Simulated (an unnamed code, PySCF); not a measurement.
Bond stretch in NaH, singlet.

UMP2 = MP2 on UHF/aug-cc-pVDZ, frozen core (unnamed code); RCCSD(T) = CCSD(T) on RHF/aug-cc-pVDZ, frozen core in the unnamed code; RHF/STO-3G = PySCF with restricted Hartree-Fock/STO-3G.

Total energies in hartree (comparable only within one method and basis):

```tsv
R / Å	UMP2	RCCSD(T)	RHF/STO-3G
1.42	-162.37018	-162.38053	-160.29441
1.51	-162.38599	-162.39619	-160.30835
1.61	-162.39766	-162.40776	-160.31509
1.70	-162.40418	-162.41424	-160.31507
1.76	-162.40690	-162.41698	-160.31255
1.83	-162.40878	-162.41890	-160.30759
1.89	-162.40947	-162.41966	-160.30191
1.92	-162.40956	-162.41978	-160.29866
1.98	-162.40927	-162.41960	-160.29148
2.04	-162.40848	-162.41892	-160.28357
2.20	-162.40452	-162.41537	-160.26016
2.36	-162.39518	-162.41025	-160.23541
2.59	-162.37997	-162.40163	-160.20094
2.85	-162.36899	-162.39153	-160.16667
3.10	-162.36257	-162.38242	-160.13973
3.48	-162.35727	-162.37077	-160.10940
3.75	-162.35530	-162.36452	-160.09401
4.16	-162.35374	-162.35827	-160.07715
4.61	-162.35299	-162.35484	-160.06423
5.15	-162.35263	-162.35320	-160.05307
5.68	-162.35249	-162.35264	-160.04479
6.62	-162.35243	-162.35238	-160.03382
7.65	-162.35241	-162.35234	-160.02511
```

The unrestricted determinant behind UMP2 is spin-contaminated at 2.36 to 7.65 Å (<S²> up to 1.0, against 0.00 for a pure singlet). With two correlated electrons CCSD is exact in the basis where it finds the lowest root (RCCSD(T)). The restricted form behind RHF/STO-3G keeps the bonding electrons paired and can't separate into open-shell fragments.
